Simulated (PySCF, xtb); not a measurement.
Ge(Me)2 (C2H6Ge), SMILES [CH3][Ge][CH3] (connectivity only; charge and spin as stated), neutral, multiplicity 1.

GFN2-xTB run with xtb 6.7.1 at its own geometry gives an orbital gap of 2.81 eV and a dipole moment of 0.06 D.

Geometry: PBE-D3(BJ)/def2-SVP.

Task: What does PySCF with HF/def2-TZVPD give? (The exact figures need the calculation; the answer reports its results.)

Result: gap 9.24 eV (levels -8.35 and 0.88 eV), dipole 0.87 D.
